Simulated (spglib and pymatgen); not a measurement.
PmRh3: cubic, a = 4.0721 Å, b = 4.0721 Å, c = 4.0721 Å, α = 90.00°, β = 90.00°, γ = 90.00°.

### Question
Give the spacings of the planes (113) and (-1 2 3) and the angle between them.

### Answer
d(113) = 1.228 Å, d(-1 2 3) = 1.088 Å, angle between normals 36.3°; both lie in the zone [-1 -2 1].

### Question
Compute d for (1 -2 2) and (230) and their interplanar angle.

### Answer
d(1 -2 2) = 1.357 Å, d(230) = 1.129 Å, angle between normals 111.7°; both lie in the zone [-6 4 7].

### Question
Compute d for (-2 3 1) and (121) and their interplanar angle.

### Answer
d(-2 3 1) = 1.088 Å, d(121) = 1.662 Å, angle between normals 56.9°; both lie in the zone [1 3 -7].

Structure: Materials Project mp-862959, relaxed with DFT. (spglib and pymatgen; tolerance 0.01 Å.)
